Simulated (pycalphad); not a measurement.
Computed with pycalphad from the COST 507 light-alloy database (1999), at 1 atm. No gas phase is included, though pure Mg would boil below 1377 °C. The data set is of 1999 and partly superseded. Diffusion is slow at the low end, where real alloys seldom reach equilibrium.

## Cu-89.7Mg-1Al (at.%): equilibrium cooling sequence

```
T (°C)              phases above              phases below
------  ------------------------  ------------------------
561.9                     liquid              hcp + liquid
493.1               hcp + liquid  hcp + LAVES_C15 + liquid
481.2   hcp + LAVES_C15 + liquid   CUMG2 + hcp + LAVES_C15
```

Changes were sought between steps of 50 K, so a narrower field can be missed.

Database names, with the compositions (at.%) that they take in these runs: CUMG2: Mg 67 Cu 33; LAVES_C15: Cu 45-47 Mg 33 Al 19-22.
